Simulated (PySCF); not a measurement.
Gas-phase reaction: 2 AlCl₂NH₂ = 2 AlH₂Cl + 2 Cl + N₂

Computed with PySCF and rigid-rotor harmonic-oscillator thermochemistry at 1 bar. † marks an energy on the PBE0/def2-TZVP geometry and frequencies; other levels use their own. CCSD(T) freezes the core. 6-31G* has spherical d functions here. Open shells (unrestricted): Cl (multiplicity 2, electronic degeneracy 6); the rest are closed-shell singlets. Spin-orbit splitting is ignored; it lowers the true energy and changes the entropy of Cl. AlCl₂NH₂, AlH₂Cl: computed as isolated molecules; such fragments, hydroxides, amides, oligomers or adducts are transient or little studied in the gas. CCSD(T) isn't extrapolated to the basis-set limit; its ΔH°(298 K) is 864.0 kJ in def2-SVP and 952.3 kJ in def2-TZVPP. The harmonic model lacks anharmonicity and excited electronic states, which grow with temperature; levels with a mode under 35 cm⁻¹ are left out.

| level | ΔE electronic, kJ | ΔH°(298 K), kJ | ΔS°(298 K), J/K | ΔG°(1800 K), kJ |
|---|---|---|---|---|
| CCSD(T)/def2-TZVPP† | 1006 | 952 | 389 | 261 |
| HF/6-31G* | 763 | 707 | 394 | 5 |
| PBE0/def2-SVP† | 1042 | 988 | 389 | 297 |
| LDA/def2-TZVP† | 1223 | 1169 | 389 | 478 |
| ωB97M-V/def2-TZVP† | 1045 | 991 | 389 | 300 |
ΔH° is lowest at HF/6-31G* and highest at LDA/def2-TZVP†. No reference value is set beside these.
